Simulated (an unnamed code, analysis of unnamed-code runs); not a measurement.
# Can an added hole hop between Mn atoms in MnSnF6 (R-3)?

Question: does an added hole stay on the Mn atom where it is started in MnSnF6 (R-3), and if so, how high is the barrier for a hop to another Mn site nearby? Model: a cell of 64 host atoms.

Method: plane-wave PAW DFT, PBEsol+U; relaxation of all atoms of a supercell at fixed charge in a uniform background; PAW set soft_1, in the unnamed code.

### Step 1. Starting point

The cell holds 64 atoms: 8 Mn, 8 Sn and 48 F. Its edges and angles: a = 11.382 Å, b = 11.382 Å, c = 11.382 Å, α = 57.0°, β = 57.0°, γ = 57.0°. It derives from MnSnF6 (space group R-3). Nearest the centre at fractional (0.500, 0.000, 0.250): F51 at 1.63 Å, F7 at 1.63 Å, F53 at 2.40 Å, F8 at 2.40 Å, Mn1 at 2.72 Å, Mn49 at 2.72 Å, Sn34 at 2.85 Å, Sn42 at 2.85 Å.

Hubbard terms: Mn d 4.5 eV. They were chosen, not fitted, to curb self-interaction in the shells named, the trial site's among them. The two sites are Mn49 and Mn1. The cell's shortest repeat is 10.9 Å. The host's moments were started ferromagnetic, high spin; both sites carry the same spin direction.

### Step 2. The cell without the carrier

The neutral cell is relaxed first, from small random displacements, so that bond lengths and moments with the carrier can be set beside those of a relaxed cell without it.

Input file neutral.relax/input.yaml:

```yaml
crystal:
  lattice:
    - [5.43059997, 3.13535832, 9.49899138]
    - [-5.43059997, 3.13535832, 9.49899138]
    - [0.0, -6.27071674, 9.49899134]
  atoms:
    - { symbol: Mn, position: [0.25, 0.25, 0.25], spin: 5.0 }
    - { symbol: Sn, position: [0.0, 0.0, 0.0] }
    - { symbol: F, position: [0.120407, 0.432414, 0.3266] }
    - { symbol: F, position: [0.432414, 0.3266, 0.120407] }
    - { symbol: F, position: [0.1734, 0.379593, 0.067586] }
    - { symbol: F, position: [0.067586, 0.1734, 0.379593] }
    - { symbol: F, position: [0.379593, 0.067586, 0.1734] }
    - { symbol: F, position: [0.3266, 0.120407, 0.432414] }
    - { symbol: Mn, position: [0.25, 0.25, 0.75], spin: 5.0 }
    - { symbol: Sn, position: [0.0, 0.0, 0.5] }
    - { symbol: F, position: [0.120407, 0.432414, 0.8266] }
    - { symbol: F, position: [0.432414, 0.3266, 0.620407] }
    - { symbol: F, position: [0.1734, 0.379593, 0.567586] }
    - { symbol: F, position: [0.067586, 0.1734, 0.879593] }
    - { symbol: F, position: [0.379593, 0.067586, 0.6734] }
    - { symbol: F, position: [0.3266, 0.120407, 0.932414] }
    - { symbol: Mn, position: [0.25, 0.75, 0.25], spin: 5.0 }
    - { symbol: Sn, position: [0.0, 0.5, 0.0] }
    - { symbol: F, position: [0.120407, 0.932414, 0.3266] }
    - { symbol: F, position: [0.432414, 0.8266, 0.120407] }
    - { symbol: F, position: [0.1734, 0.879593, 0.067586] }
    - { symbol: F, position: [0.067586, 0.6734, 0.379593] }
    - { symbol: F, position: [0.379593, 0.567586, 0.1734] }
    - { symbol: F, position: [0.3266, 0.620407, 0.432414] }
    - { symbol: Mn, position: [0.25, 0.75, 0.75], spin: 5.0 }
    - { symbol: Sn, position: [0.0, 0.5, 0.5] }
    - { symbol: F, position: [0.120407, 0.932414, 0.8266] }
    - { symbol: F, position: [0.432414, 0.8266, 0.620407] }
    - { symbol: F, position: [0.1734, 0.879593, 0.567586] }
    - { symbol: F, position: [0.067586, 0.6734, 0.879593] }
    - { symbol: F, position: [0.379593, 0.567586, 0.6734] }
    - { symbol: F, position: [0.3266, 0.620407, 0.932414] }
    - { symbol: Mn, position: [0.75, 0.25, 0.25], spin: 5.0 }
    - { symbol: Sn, position: [0.5, 0.0, 0.0] }
    - { symbol: F, position: [0.620407, 0.432414, 0.3266] }
    - { symbol: F, position: [0.932414, 0.3266, 0.120407] }
    - { symbol: F, position: [0.6734, 0.379593, 0.067586] }
    - { symbol: F, position: [0.567586, 0.1734, 0.379593] }
    - { symbol: F, position: [0.879593, 0.067586, 0.1734] }
    - { symbol: F, position: [0.8266, 0.120407, 0.432414] }
    - { symbol: Mn, position: [0.75, 0.25, 0.75], spin: 5.0 }
    - { symbol: Sn, position: [0.5, 0.0, 0.5] }
    - { symbol: F, position: [0.620407, 0.432414, 0.8266] }
    - { symbol: F, position: [0.932414, 0.3266, 0.620407] }
    - { symbol: F, position: [0.6734, 0.379593, 0.567586] }
    - { symbol: F, position: [0.567586, 0.1734, 0.879593] }
    - { symbol: F, position: [0.879593, 0.067586, 0.6734] }
    - { symbol: F, position: [0.8266, 0.120407, 0.932414] }
    - { symbol: Mn, position: [0.75, 0.75, 0.25], spin: 5.0 }
    - { symbol: Sn, position: [0.5, 0.5, 0.0] }
    - { symbol: F, position: [0.620407, 0.932414, 0.3266] }
    - { symbol: F, position: [0.932414, 0.8266, 0.120407] }
    - { symbol: F, position: [0.6734, 0.879593, 0.067586] }
    - { symbol: F, position: [0.567586, 0.6734, 0.379593] }
    - { symbol: F, position: [0.879593, 0.567586, 0.1734] }
    - { symbol: F, position: [0.8266, 0.620407, 0.432414] }
    - { symbol: Mn, position: [0.75, 0.75, 0.75], spin: 5.0 }
    - { symbol: Sn, position: [0.5, 0.5, 0.5] }
    - { symbol: F, position: [0.620407, 0.932414, 0.8266] }
    - { symbol: F, position: [0.932414, 0.8266, 0.620407] }
    - { symbol: F, position: [0.6734, 0.879593, 0.567586] }
    - { symbol: F, position: [0.567586, 0.6734, 0.879593] }
    - { symbol: F, position: [0.879593, 0.567586, 0.6734] }
    - { symbol: F, position: [0.8266, 0.620407, 0.932414] }
basis:
  ecutwfc: 420
  xc_grid: 2
hamiltonian:
  xc: pbesol
  hubbard:
    sites: [{ species: Mn, l: d, u_eff: 4.5 }]
    projectors: ortho-atomic
  pseudopotentials: { kind: paw, paw: { folder: soft_1 }, xc_functional: pbe }
kpoints:
  mp_grid: { grid: [1, 1, 1] }
magnetization:
  spin_polarized: true
  initial_magnetization: 40
  spin_locking: { lock_magnetization: hard }
scf:
  occupations: { method: fermi_dirac, width: 0.01 }
  max_iter: 120
  lower_state_search: "off"
output:
  forces: true
relax:
  f_tol: 0.02
  max_steps: 70
  random_displacement: { amplitude: 0.04, seed: 1018 }
checkpoint:
  write: "../neutral.relax.run"
  compress: false
  write_wavefunctions: true
  write_every: 100000
```

Command:

```bash
dft run input.yaml --threads 8 --pin off --max-ram 17899MiB --backend cpu --events-out ev --progress --plain --runs-dir out
```

Numbers of over 12 decimals in the logs are rounded to 6 here.

Log:

```text
[... repeated set-up lines and file paths are left out, and long positions are rounded to six places ...]
Engine: dft, aarch64-unknown-linux-gnu
Pseudopotentials: kind: paw
Pseudopotential: Mn, paw, valence charge 15, recommended cutoff 420 eV (normal), soft_1/Mn.paw
Pseudopotential: Sn, paw, valence charge 14, recommended cutoff 420 eV (normal), soft_1/Sn.paw
Pseudopotential: F, paw, valence charge 7, recommended cutoff 420 eV (normal), soft_1/F.paw
Functional definition: PBEsol
  exchange = pbesol_x
  correlation = pbesol_c
Crystal: 64 atoms, lattice volume = 970.429 Å³
Basis set: ecut = 420 eV, 18877 PW (Γ), exchange–correlation on 160×160×160 points (8 copies of the dense FFT grid, shifted against one another)
Bands: 368, of which v1, the nominal top of the filled ones, is band 284 counted from 1 (283 counted from 0)
Symmetry: 1 space group operations
k-points: 1
Non-local potential: Mn, projectors of the file, l = 0: 3, l = 1: 2, l = 2: 3, l = 3: 1
Non-local potential: Sn, projectors of the file, l = 0: 2, l = 1: 2, l = 2: 2, l = 3: 1
Non-local potential: F, projectors of the file, l = 0: 2, l = 1: 2, l = 2: 1
PAW form: soft (Blöchl's): semilocal exchange-correlation on the pseudo side does not see the compensation charge
PAW frozen core: Mn, regenerated for the run's functional, and the local potential with it (the file was generated under x = pbe(κ = 0.804, μ = 0.219515), c = pbe(β = 0.066725))
PAW frozen core: Sn, regenerated for the run's functional, and the local potential with it (the file was generated under x = pbe(κ = 0.804, μ = 0.219515), c = pbe(β = 0.066725))
[...]
[... 7 atoms left out ...]
  atom  42  Sn     0.00012601     0.00006941     0.00038794
  [... 6 atoms left out ...]
  atom  49  Mn    -0.00029469    -0.00019351    -0.00055001
  [... 1 atom left out ...]
  atom  51  F     -0.00020386    -0.00031621     0.00003436
  [... 1 atom left out ...]
  atom  53  F     -0.00031558    -0.00104152     0.00002387
  atom  54  F      0.00000069    -0.00034709     0.00010821
  [... 10 atoms left out ...]
  max |Σ_I F_I| component: 3.69e-5 eV/Å
--- Band table (eV) ---
  k-point 0 ↑: bands = ["-76.4992", "-76.4992", "-76.4992", "-76.4991", [... 360 left out ...] "14.8164", "14.8166", "14.8167", "15.0335"]
  k-point 0 ↓: bands = ["-71.4052", "-71.4051", "-71.4051", "-71.4051", [... 360 left out ...] "14.9790", "14.9791", "15.1806", "15.2003"]
Occupation matrices written to <dir>
--- Relaxed structure (5 steps of the walk, 5 accepted, 0 SCFs on fresh bases) ---
  F+E_penalty+E_count = -116986.32074174 eV   max|allowed force component| = 1.249e-3 eV/Å
  atoms:
    - { symbol: Mn, position: [0.250539, 0.249859, 0.249954] }
    - { symbol: Sn, position: [0.000511, -8.39163810442159e-5, -8.653779580851287e-5] }
    [... 1 atom left out ...]
    - { symbol: F, position: [0.433769, 0.326015, 0.120069] }
    [... 2 atoms left out ...]
    - { symbol: F, position: [0.380464, 0.066625, 0.173795] }
    - { symbol: F, position: [0.326603, 0.119998, 0.433255] }
    [... 25 atoms left out ...]
    - { symbol: Sn, position: [0.500529, -9.826676068824813e-5, -8.413205950308367e-5] }
    [... 7 atoms left out ...]
    - { symbol: Sn, position: [0.500473, -0.000112, 0.499990] }
    [... 6 atoms left out ...]
    - { symbol: Mn, position: [0.750502, 0.749955, 0.249908] }
    [... 1 atom left out ...]
    - { symbol: F, position: [0.620643, 0.933148, 0.326103] }
    [... 1 atom left out ...]
    - { symbol: F, position: [0.674461, 0.879804, 0.066566] }
    - { symbol: F, position: [0.567301, 0.673756, 0.379700] }
    [... 10 atoms left out ...]
[key lines of the parts left out:]
SCF converged after 7 iterations
Magnetization: 40.0000 μB (304.0000 up, 264.0000 down)
Free energy (F): -116986.320742 eV
Fermi energy:    3.893143 (↑ 3.893143, ↓ 3.120154) eV
```

Elapsed: 40 s, on 8 threads of Arm Neoverse V2, shared host; peak memory 2.4 GiB; 5.1 min of CPU time.

The largest displacement from an ideal site is 0.009 Å.

[end of part 1 of 3]

[Logs are printed without paths, hosts, clocks, repeated set-up lines and the standing remarks that a program may print on its own settings, such as how far it seeks lower states.]

[Hosts, paths, dates, database ids (printed as entryN), source tags and the programs' standing remarks are cut or masked in the printed files.]
